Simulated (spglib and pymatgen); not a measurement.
## MnCoGe in P6₃/mmc

```cif
data_Co2Ge2Mn2
_chemical_formula_sum 'Mn2 Co2 Ge2'
_space_group_name_H-M_alt 'P63/mmc'
_space_group_IT_number 194
_space_group_name_Hall '-P 6c 2c'
_cell_length_a 4.09114
_cell_length_b 4.09114
_cell_length_c 5.14388
_cell_angle_alpha 90.000
_cell_angle_beta 90.000
_cell_angle_gamma 120.000
loop_
_atom_site_label
_atom_site_type_symbol
_atom_site_symmetry_multiplicity
_atom_site_Wyckoff_symbol
_atom_site_fract_x
_atom_site_fract_y
_atom_site_fract_z
_atom_site_occupancy
Mn1 Mn 2 a 0.00000 0.00000 0.00000 1
Co1 Co 2 d 0.66667 0.33333 0.25000 1
Ge1 Ge 2 c 0.33333 0.66667 0.25000 1
```

Task: Describe the stacking of atomic layers parallel to (001) and the surface mesh of an ideal cut.

Result: Surface mesh 4.091 Å × 4.091 Å, angle 120.0°, area 14.50 Å². The stacking repeats (up to a lateral shift) every 5.144 Å. Layers (atoms within 0.1 Å grouped), per mesh:

```tsv
layer	height (Å)	atoms	gap to next (Å)
1	0.00	Co Ge	1.29
2	1.29	Mn	1.29
3	2.57	Co Ge	1.29
4	3.86	Mn	1.29
```

Structure: Materials Project mp-20565, relaxed with DFT. Worked out with spglib and pymatgen to 0.01 Å.
